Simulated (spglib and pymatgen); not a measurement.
**K₂SbCl₅ structure problem**

Space group P2₁/c (No. 14); a = 8.9367 Å, b = 12.4753 Å, c = 8.9019 Å, α = 90.00°, β = 110.31°, γ = 90.00°

| atom | site | symmetry | x | y | z |
|---|---|---|---|---|---|
| K | 4e | 1 | 0.1844 | 0.6733 | 0.0897 |
| K | 4e | 1 | 0.3732 | 0.3715 | 0.3427 |
| Sb | 4e | 1 | 0.1845 | 0.0063 | 0.2003 |
| Cl | 4e | 1 | 0.6108 | 0.3852 | 0.1426 |
| Cl | 4e | 1 | 0.1694 | 0.0751 | 0.4637 |
| Cl | 4e | 1 | 0.7568 | 0.0943 | 0.0496 |
| Cl | 4e | 1 | 0.0088 | 0.3470 | 0.2974 |
| Cl | 4e | 1 | 0.4170 | 0.1391 | 0.2110 |

### Question
Which lines does a powder of this crystal give with Mo Kα radiation (λ = 0.71073 Å)?

### Answer
Simulated powder pattern, Mo Kα, λ = 0.71073 Å (kinematic, ideal powder, no thermal factors, no anomalous dispersion; the 30 strongest lines at most, above 1 %, up to 2θ = 45°):

```
2θ (°)  I/Imax (%)             hkl
------  ----------  --------------
6.45           100        (-1 1 1)
6.53            70           (020)
8.64            59           (111)
9.73            24           (200)
9.77            23           (002)
11.28           64        (-1 3 1)
11.73           30           (220)
12.66           22           (131)
12.75           15           (211)
12.77           15           (112)
12.93           20        (-2 2 2)
13.95           20           (221)
14.14           35        (-1 1 3)
14.23           23        (-1 4 1)
15.04           27           (013)
15.19           41        (-3 2 1)
15.24           52        (-1 2 3)
15.77           37           (231)
16.02           19           (320)
16.88           22        (-3 3 1)
17.07           18        (-3 1 3)
17.22           16        (-2 4 2)
18.02           28           (142)
19.44           18        (-3 3 3)
19.57           16        (-3 4 2)
19.67           18     (340)+(133)
19.75           20        (-2 2 4)
22.00           17     (411)+(260)
22.02           17     (062)+(350)
23.30           17  (162)+(-2 1 5)
```

Coordinates from mp-27241 of the Materials Project (computed, not measured). Worked out with spglib and pymatgen to 0.01 Å.
